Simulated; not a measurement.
Worked example: self-consistent single point of RbIO₃ (R3m, 5 atoms in the cell) in the unnamed code.

Computed with PBEsol, default PAW files made with PBE (plane waves; the unnamed code).

```
RbIO3
1.0
    3.17402     1.83252     2.61083
   -3.17402     1.83252     2.61083
    0.00000    -3.66505     2.61083
Rb I O
1 1 3
Direct
  0.51564   0.51564   0.51564
  0.00105   0.00105   0.00105
  0.03653   0.60194   0.03653
  0.03653   0.03653   0.60194
  0.60194   0.03653   0.03653
```

Reference input (self-consistent single point, DFT, HSE06, plane waves, default PAW files made with PBE): basis.ecutwfc = 420 eV; kpoints.mp_grid.grid = 4 4 4; hamiltonian.xc = hse06; hamiltonian.pseudopotentials = {kind: paw} (the program's default PAW files); scf.occupations.method = fermi_dirac; scf.occupations.width = 0.02 eV. This run's input differs from it in these lines:

Input for the unnamed code:
```diff
@@ -17,3 +17,3 @@
 hamiltonian:
-  xc: hse06
+  xc: pbesol
   pseudopotentials:
```

The program printed (abridged):

```
SCF iter   1: F=—  HF=-12329.133419 eV  |F-HF|=—  |Δ(HF+E_count)|=         —  Δρ=1.23e-2  dr2=1.14e-1  ethr=1.77e-3  ⟨swp⟩=7.3  Hψ=2044  notcnv=0
all-band conjugate gradients solve this SCF's bands
preconditioner: auto → Resta (q_TF=auto, 2.417 Å⁻¹)
SCF iter   2: F=—  HF=-12329.105152 eV  |F-HF|=—  |Δ(HF+E_count)|=   2.83e-2  Δρ=3.08e-3  dr2=4.45e-3  ethr=2.58e-4  ⟨swp⟩=3.0  Hψ=758  notcnv=0  defer=13
SCF iter   3: F=—  HF=-12329.104384 eV  |F-HF|=—  |Δ(HF+E_count)|=   7.69e-4  Δρ=1.13e-3  dr2=6.00e-4  ethr=1.01e-5  ⟨swp⟩=2.4  Hψ=566  notcnv=0  defer=13
SCF iter   4: F=—  HF=-12329.104628 eV  |F-HF|=—  |Δ(HF+E_count)|=   2.44e-4  Δρ=1.61e-4  dr2=2.15e-5  ethr=1.36e-6  ⟨swp⟩=2.0  Hψ=610  notcnv=0  defer=13
SCF iter   5: F=—  HF=-12329.104610 eV  |F-HF|=—  |Δ(HF+E_count)|=   1.79e-5  Δρ=3.51e-5  dr2=1.08e-6  ethr=4.89e-8  ⟨swp⟩=2.0  Hψ=503  notcnv=0  defer=13
SCF iter   6: F=-12329.104610 eV  HF=-12329.104610 eV  |F-HF|=7.32e-8  |Δ(HF+E_count)|=   3.86e-7  Δρ=1.03e-5  dr2=8.01e-8  ethr=2.27e-10  ⟨swp⟩=11.5  Hψ=1951  notcnv=0
SCF 1 converged in 6 iterations: F = -12329.104610 eV  dr2 = 8.01e-8
Free energy (F): -12329.104610 eV
Internal energy: -12329.104610 eV  (E = F + TS)
E sigma→0 (E₀):  -12329.104610 eV
Fermi energy:    6.939990 eV
--- Forces (eV/Å), atoms counted from 1 ---
  atom   1  Rb     0.00000000    -0.00000000    -0.03244085
  atom   2  I      0.00000000     0.00000000     1.01716378
  atom   3  O      0.55912773    -0.32281254    -0.32817033
  atom   4  O     -0.00000000     0.64562509    -0.32817033
  atom   5  O     -0.55912773    -0.32281254    -0.32817033
--- Stress (GPa, compression-positive) ---
        2.517723       0.000000       0.000000
        0.000000       2.517723       0.000000
        0.000000       0.000000       1.401063
  P = ⅓ Tr σ = 2.1455 GPa (21.455 kbar)
  The stress holds the Pulay correction. Without it, at fixed plane waves, as pw.x and ABINIT print it: P = 1.7113 GPa
```

The run converged in 6 iterations. Against the reference run the pressure goes from 0.91 to 2.15 GPa, the largest force goes from 0.192 to 1.017 eV/Å and the gap on the mesh goes from 3.931 to 2.790 eV.

The starting cell comes from a database of computed structures (which also holds hypothetical and non-ambient phases and stackings), without a prior relaxation at this level. Its lattice was rescaled by a random factor within 2.5 % of one. Spin-orbit coupling is off. Forces in this geometry exceed 1 eV/Å. The unnamed code's pressure includes its estimate of the finite-basis (Pulay) stress.
